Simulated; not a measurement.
**MnSi structure problem**

Space group Fm-3m (No. 225); a = 4.933 Å, b = 4.933 Å, c = 4.933 Å, α = 90.00°, β = 90.00°, γ = 90.00°

| atom | site | symmetry | x | y | z |
|---|---|---|---|---|---|
| Si | 4a | m-3m | 0.0000 | 0.0000 | 0.0000 |
| Mn | 4b | m-3m | 0.5000 | 0.5000 | 0.5000 |

Question: List the strongest reflections for Cu Kα radiation (λ = 1.54184 Å).

Answer: Simulated powder pattern, Cu Kα, λ = 1.54184 Å (kinematic, ideal powder, no thermal factors, no anomalous dispersion; the 30 strongest lines at most, above 1 %, up to 2θ = 90°):

| 2θ (°) | d (Å) | I/Imax (%) | hkl |
|---|---|---|---|
| 31.41 | 2.848 | 21 | (111) |
| 36.43 | 2.467 | 100 | (200) |
| 52.47 | 1.744 | 65 | (220) |
| 62.44 | 1.487 | 7.0 | (311) |
| 65.55 | 1.424 | 21 | (222) |
| 77.38 | 1.233 | 9.5 | (400) |
| 85.87 | 1.132 | 2.2 | (331) |
| 88.68 | 1.103 | 27 | (420) |

Relaxed structure: r2SCAN, magnetic, in a state not proven the lowest, no dispersion term. The cell is a decorated prototype, which may or may not be a known phase. By spglib and pymatgen, symprec 0.01 Å.
